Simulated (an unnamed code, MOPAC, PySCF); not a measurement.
Breaking a bond: Si2, triplet.

- UKS-BP86/6-31G* = unrestricted BP86/6-31G*, spherical d in PySCF
- AM1, unrestricted, heats of formation (MOPAC)
- UKS-B3LYP/6-311+G** = unrestricted B3LYP/6-311+G**, spherical d run with PySCF
- MRCISD+Q = FIC MRCISD+Q on CASSCF(8,8)/cc-pVQZ, frozen core in the unnamed code

Energies relative to the lowest point of each curve near equilibrium, in kJ/mol; the last columns give the difference from MRCISD+Q:

```tsv
R / Å	UKS-BP86/6-31G*	AM1	UKS-B3LYP/6-311+G**	MRCISD+Q	UKS-BP86/6-31G* − MRCISD+Q	AM1 − MRCISD+Q	UKS-B3LYP/6-311+G** − MRCISD+Q
1.82	163.9	21.9	159.8	—	—	—	—
1.92	77.2	35.7	77.1	—	—	—	—
2.04	23.5	63.8	27.6	—	—	—	—
2.13	7.8	0.0	13.0	13.1	-5.3	-13.1	-0.1
2.18	5.4	74.9	6.2	4.7	0.7	70.3	1.5
2.25	1.5	69.7	0.0	0.0	1.5	69.7	0.0
2.34	0.0	66.7	1.4	3.5	-3.5	63.2	-2.1
2.38	2.0	67.0	4.5	7.6	-5.6	59.4	-3.0
2.46	9.8	71.0	14.5	19.4	-9.6	51.6	-4.9
2.61	33.8	88.9	42.0	50.0	-16.1	38.9	-7.9
2.81	75.6	—	87.9	98.1	-22.5	—	-10.3
3.05	129.6	—	146.2	155.7	-26.1	—	-9.5
3.36	194.9	—	212.7	218.4	-23.5	—	-5.7
3.74	261.4	—	267.8	—	—	—	—
4.08	294.9	—	292.7	—	—	—	—
4.60	322.8	—	309.0	—	—	—	—
5.00	336.6	—	313.8	—	—	—	—
5.48	346.6	—	316.2	—	—	—	—
6.10	349.9	—	317.1	—	—	—	—
6.73	350.8	—	317.5	—	—	—	—
7.91	351.3	—	317.7	—	—	—	—
9.09	351.4	—	317.8	—	—	—	—
```

UKS-BP86/6-31G* is furthest from MRCISD+Q at 3.05 (-26.1 kJ/mol, below); its mean absolute difference over the points is 11.4 kJ/mol.

AM1 is furthest from MRCISD+Q at 2.18 (70.3 kJ/mol, above); its mean absolute difference over the points is 52.3 kJ/mol.

UKS-B3LYP/6-311+G** is furthest from MRCISD+Q at 2.81 (-10.3 kJ/mol, below); its mean absolute difference over the points is 4.5 kJ/mol.

A dash means that the run gave no value there, or that the column was ended at a point which the program doubted or which failed a test of continuity chosen for this set; such a test can also cut sound points.

The unrestricted determinant behind UKS-BP86/6-31G*, UKS-B3LYP/6-311+G** is spin-contaminated at 3.74 to 9.09 Å (<S²> up to 3.0, against 2.00 for a pure triplet). The natural occupations jump between 2.04 and 2.13 Å in the active space behind MRCISD+Q.
